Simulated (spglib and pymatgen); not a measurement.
Film: Tb3Ga8Au3, Immm (No. 71), a = 4.3021 Å, b = 9.5526 Å, c = 12.7211 Å, α = β = γ = 90.00°.

Substrate: GaN, P6₃mc (No. 186), a = b = 3.1889 Å, c = 5.1924 Å, α = β = 90.00°, γ = 120.00°; face (001).

How well do low-index faces of Tb3Ga8Au3 match GaN (001)? Give a small common cell within about 3 % in length and 1 % in angle.

This is not unique; one that fits is lattice matching after Zur and McGill, cells up to 250 Å², about 3 % in length and 1 % in angle, strain as put on the film; geometry alone, chemistry at the interface ignored.

| film face | film meshes | substrate meshes | area (Å²) | side 1 (Å) | side 2 (Å) | angle (°) | strain 1 (%) | strain 2 (%) |
|---|---|---|---|---|---|---|---|---|
| (100) | none | – | – | – | – | – | – | – |
| (010) | none | – | – | – | – | – | – | – |
| (001) | 5 | 24 | 211.4 | 9.57 | 22.09 | 90.0 | +0.1 | +2.7 |
| (110) | none | – | – | – | – | – | – | – |

GaN: The structure is the DFT-relaxed one (GGA, GGA+U or r2SCAN) of Materials Project entry mp-804.

The structure is the DFT-relaxed one (GGA, GGA+U or r2SCAN) of Materials Project entry mp-1104310. By spglib and pymatgen, symprec 0.01 Å.
